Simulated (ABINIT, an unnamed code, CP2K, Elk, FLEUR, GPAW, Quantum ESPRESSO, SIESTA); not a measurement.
## One structure in several programs: TlF (P4/nmm, 4 atoms in the cell)

Self-consistent single point.

```
CELL_PARAMETERS angstrom
      3.68893     0.00000     0.00000
      0.00000     3.68893     0.00000
      0.00000     0.00000     6.22358
ATOMIC_POSITIONS crystal
  Tl 0.00000 0.50000 0.74417
  Tl 0.50000 0.00000 0.25583
  F  0.50000 0.00000 0.86423
  F  0.00000 0.50000 0.13577
```

All programs got the same cell, k-point mesh and kind of occupations (some realise fixed ones as a very narrow smearing) (in the unnamed code's words: kpoints.mp_grid.grid = 5 5 3; scf.occupations.method = fixed); potentials, basis and cutoffs are each program's usual ones.

| code | model | pressure (GPa) | largest force (eV/Å) | gap on the mesh (eV) | k-points | cutoff |
|---|---|---|---|---|---|---|
| Quantum ESPRESSO | LDA (PZ), GBRV 1.5 ultrasoft (LDA) pseudopotentials | -4.60 | 0.333 | 2.995 | 12 | 40 Ry |
| ABINIT | LDA (PW92), norm-conserving pseudopotentials (PseudoDojo nc-sr-04 LDA standard) | -3.32 | 0.336 | 2.998 | 12 | 42 Ha |
| FLEUR | LDA (Perdew-Zunger), all-electron FLAPW (FLEUR), scalar-relativistic valence | – | 0.392 | 3.049 | 12 | Kmax 3.9 1/bohr |
| unnamed code | LDA (PW92), PAW files made with PBE | -3.54 | 0.338 | 3.003 | 12 | default |
| GPAW | LDA (Perdew-Wang 92), GPAW PAW datasets LDA (gpaw-data 1.0.1) | – | 0.354 | 2.940 | 12 | 950 eV |
| SIESTA | LDA PW92, numerical atomic orbitals TZP, PseudoDojo LDA standard norm-conserving potentials (rewritten from UPF to PSML) | -4.28 | 0.365 | 2.984 | 38 | grid 350 Ry |
| Elk | LDA (PW92), all-electron FP-LAPW, Elk's shipped species files, APW+lo basis with extra local orbitals | – | 0.365 | 2.998 | 12 | rgkmax 8 |
| CP2K | LDA (Pade form), GPW, DZVP-MOLOPT-SR-GTH basis, GTH-PADE potentials (GTH_POTENTIALS) | -2.56 | 0.249 | 2.938 | 38 | grid 550 Ry |

Size of the force on each atom (eV/Å):

```json
[
 {"code": "Quantum ESPRESSO", "Tl1": "0.333", "Tl2": "0.333", "F3": "0.007", "F4": "0.007"},
 {"code": "ABINIT", "Tl1": "0.336", "Tl2": "0.336", "F3": "0.023", "F4": "0.023"},
 {"code": "FLEUR", "Tl1": "0.392", "Tl2": "0.392", "F3": "0.044", "F4": "0.044"},
 {"code": "unnamed code", "Tl1": "0.338", "Tl2": "0.338", "F3": "0.004", "F4": "0.004"},
 {"code": "GPAW", "Tl1": "0.354", "Tl2": "0.354", "F3": "0.023", "F4": "0.023"},
 {"code": "SIESTA", "Tl1": "0.365", "Tl2": "0.365", "F3": "0.110", "F4": "0.110"},
 {"code": "Elk", "Tl1": "0.365", "Tl2": "0.365", "F3": "0.019", "F4": "0.019"},
 {"code": "CP2K", "Tl1": "0.249", "Tl2": "0.249", "F3": "0.020", "F4": "0.020"}
]
```

A dash marks a value that a program does not give, or that is left out as unsure.

Gaps are read on the mesh. Another mesh or the band path gives a smaller gap, so these values are not converged in the mesh.

The spread over the programs that give each value: pressure within 2.04 GPa; largest force within 0.143 eV/Å; gap on the mesh within 0.111 eV.

The starting cell comes from a database of computed structures (which also holds hypothetical and non-ambient phases and stackings), without a prior relaxation at this level. On the unnamed code's run: Spin-orbit coupling is off. In the base run, with a pressure of about -3 GPa the cell is away from its equilibrium volume at this level. Another mesh or the band path of this cell gives a smaller gap, so this value is not converged in the mesh.

Problem. Why do the programs differ, and what cannot be compared?

Solution. Differences of this kind can come from the potentials, where these differ, and from what each basis and cutoff leave unconverged. The zero of total energies and Fermi levels follows the potentials and each program's conventions, so they are not compared here. SIESTA and CP2K use small atom-centred bases, whose incompleteness enters pressures, forces and empty levels differently from a plane-wave cutoff. FLEUR and Elk treat all electrons, but the usual bases taken here (sphere radii, linearisation, local orbitals, empty states) were not tested for convergence, so the values are no reference for the others. The unnamed code's pressure is given at a fixed set of plane waves, as the other plane-wave codes print theirs; with its correction for the finite basis it is -3.28 GPa (the shift of 0.26 GPa shows how far the cutoff is from converged). The pressure of GPAW is left out: its cutoff lies under the one at which its stress was checked. The same LDA comes in different parametrisations, which differ slightly. The programs reduce the same mesh by symmetry to different extents, which changes the work and not the result.

The unnamed code is a quantum-chemistry and plane-wave program.

Keys are those of the unnamed code.
